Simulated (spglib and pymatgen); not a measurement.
Space group P6₃/mmc (No. 194); a = b = 3.987 Å, c = 17.022 Å, α = β = 90.00°, γ = 120.00°

```
atom  site  symmetry       x       y       z
----  ----  --------  ------  ------  ------
Tb      4e       3m.  0.0000  0.0000  0.1046
Co      4f       3m.  0.3333  0.6667  0.0037
I       2d      -6m2  0.6667  0.3333  0.2500
```

Question: List the spots of the zero-order Laue zone for the beam along [211].

Answer: one of each Friedel pair, out to 0.94 1/Å (kinematic intensities, thin crystal, no double diffraction; above 0.5 % of the strongest):

```tsv
hkl	g (1/Å)	d (Å)	I (%)
1 -1 -1	0.295	3.384	8.9
0 1 -1	0.295	3.384	8.9
1 0 -2	0.313	3.200	2.6
1 -2 0	0.502	1.994	100
2 -2 -2	0.591	1.692	0.9
0 2 -2	0.591	1.692	0.9
2 0 -4	0.625	1.600	31
2 -3 -1	0.768	1.301	1.6
1 -3 1	0.768	1.301	1.6
3 -2 -4	0.801	1.248	19
1 2 -4	0.801	1.248	19
3 -1 -5	0.821	1.219	1.1
2 1 -5	0.821	1.219	1.1
3 0 -6	0.938	1.067	2.8
```

The structure is the DFT-relaxed one (GGA, GGA+U or r2SCAN) of Materials Project entry mp-567614. Analysis: spglib and pymatgen, 0.01 Å.
